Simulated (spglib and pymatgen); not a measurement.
TmCoSi: one structure

Consider the following.

```yaml
crystal:
  lattice:
    - [6.74657, 0.00000, 0.00000]
    - [0.00000, 4.11131, 0.00000]
    - [0.00000, 0.00000, 6.85079]
  atoms:
    - { symbol: Tm, position: [0.98363, 0.25000, 0.69101] }
    - { symbol: Tm, position: [0.01637, 0.75000, 0.30899] }
    - { symbol: Tm, position: [0.51637, 0.75000, 0.19101] }
    - { symbol: Tm, position: [0.48363, 0.25000, 0.80899] }
    - { symbol: Co, position: [0.14656, 0.25000, 0.06310] }
    - { symbol: Co, position: [0.85344, 0.75000, 0.93690] }
    - { symbol: Co, position: [0.35344, 0.75000, 0.56310] }
    - { symbol: Co, position: [0.64656, 0.25000, 0.43690] }
    - { symbol: Si, position: [0.30273, 0.25000, 0.39436] }
    - { symbol: Si, position: [0.69727, 0.75000, 0.60564] }
    - { symbol: Si, position: [0.19727, 0.75000, 0.89436] }
    - { symbol: Si, position: [0.80273, 0.25000, 0.10564] }
```

Reduce this cell to its standard setting and name the space group.

Orthorhombic, point group mmm, Pearson symbol oP12; the primitive cell holds 12 atoms. Sites, in one of the equivalent choices of origin:

Space group Pnma (No. 62); a = 6.747 Å, b = 4.111 Å, c = 6.851 Å, α = β = γ = 90.00°

```csv
atom,site,symmetry,x,y,z
Tm,4c,.m.,0.0164,0.7500,0.3090
Co,4c,.m.,0.1466,0.2500,0.0631
Si,4c,.m.,0.3027,0.2500,0.3944
```

The structure is the DFT-relaxed one (GGA, GGA+U or r2SCAN) of Materials Project entry mp-1102633. Worked out with spglib and pymatgen to 0.01 Å.
